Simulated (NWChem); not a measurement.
```json
[
 {"": "A", "SMILES": "F[SiH2]S[SiH2]F", "formula": "Si2H4SF2", "geometry optimised at": "PBE0/def2-SVP"},
 {"": "B", "SMILES": "N[SiH](N)O[SiH3]", "formula": "Si2N2H8O", "geometry optimised at": "B3LYP/6-31G* (spherical d)"},
 {"": "C", "SMILES": "C=C1C[SiH2]O1", "formula": "C3H6OSi", "geometry optimised at": "PBE0/def2-SVP"},
 {"": "D", "SMILES": "[F][Be][Br]", "formula": "BeBrF", "geometry optimised at": "PBE0/def2-SVP"}
]
```

Rank by dipole moment, lowest first, as NWChem gives it at r2SCAN/6-31G*. Flexible species stand in one conformer each, which need not be the lowest.

D (0.10 D), A (0.55 D), B (1.42 D), C (2.20 D)
